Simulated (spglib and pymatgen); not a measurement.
```yaml
crystal:
  lattice:
    - [7.21723, 0.00000, 0.00000]
    - [-3.60862, 6.25030, 0.00000]
    - [0.00000, 0.00000, 5.76594]
  atoms:
    - { symbol: Nd, position: [0.33333, 0.66667, 0.75000] }
    - { symbol: Nd, position: [0.66667, 0.33333, 0.25000] }
    - { symbol: Er, position: [0.16429, 0.32859, 0.25000] }
    - { symbol: Er, position: [0.83571, 0.67141, 0.75000] }
    - { symbol: Er, position: [0.83571, 0.16429, 0.75000] }
    - { symbol: Er, position: [0.16429, 0.83571, 0.25000] }
    - { symbol: Er, position: [0.67141, 0.83571, 0.25000] }
    - { symbol: Er, position: [0.32859, 0.16429, 0.75000] }
```

Compute the reciprocal basis b1, b2, b3 (a_i·b_j = 2π δ_ij).

rows in 1/Å:
```
0.8706  0.5026  0.0000
0.0000  1.0053  0.0000
0.0000  0.0000  1.0897
```

Zone volume 0.9537 Å⁻³.

How many irreducible k-points remain of a Γ-centred 7×7×8 mesh, with time reversal?

40 of 392.

Coordinates from mp-1186305 of the Materials Project (computed, not measured). By spglib and pymatgen, symprec 0.01 Å.
